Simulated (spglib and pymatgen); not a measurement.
# KSe structure problem

The cell below is in an arbitrary setting: basis, origin, orientation and order of atoms are not standard.

```cif
data_K6Se6
_chemical_formula_sum 'K6 Se6'
_space_group_name_H-M_alt 'P 1'
_space_group_IT_number 1
_cell_length_a 8.93687
_cell_length_b 10.79449
_cell_length_c 10.79449
_cell_angle_alpha 48.907
_cell_angle_beta 145.885
_cell_angle_gamma 114.454
loop_
_space_group_symop_operation_xyz
  'x, y, z'
loop_
_atom_site_label
_atom_site_type_symbol
_atom_site_fract_x
_atom_site_fract_y
_atom_site_fract_z
_atom_site_occupancy
K1 K 0.34046 0.15375 0.11957 1
K2 K 0.87575 0.46899 0.30433 1
K3 K 0.70998 0.46899 0.80433 1
K4 K 0.02522 0.78423 0.48909 1
K5 K 0.52522 0.11846 0.65486 1
K6 K 0.17469 0.81952 0.95380 1
Se1 Se 0.32625 0.46899 0.10536 1
Se2 Se 0.89187 0.13566 0.33765 1
Se3 Se 0.49191 0.13566 0.93769 1
Se4 Se 0.55854 0.80232 0.67098 1
Se5 Se 0.72419 0.46899 0.50330 1
Se6 Se 0.15858 0.80232 0.27102 1
```

Q: Find the space group, the conventional cell and the occupied Wyckoff positions.

A: Hexagonal, point group -6m2, Pearson symbol hP12; the primitive cell holds 12 atoms. Sites, in one of the equivalent choices of origin:

Space group P-62m (No. 189); a = b = 8.9369 Å, c = 6.0542 Å, α = β = 90.00°, γ = 120.00°

```
atom  site  symmetry       x       y       z
----  ----  --------  ------  ------  ------
K       3f       m2m  0.0000  0.6495  0.0000
K       3g       m2m  0.6848  0.6848  0.5000
Se      2e       3.m  0.0000  0.0000  0.1990
Se      4h       3..  0.3333  0.6667  0.3000
```

Coordinates from mp-9268 of the Materials Project (computed, not measured). By spglib and pymatgen, symprec 0.01 Å.
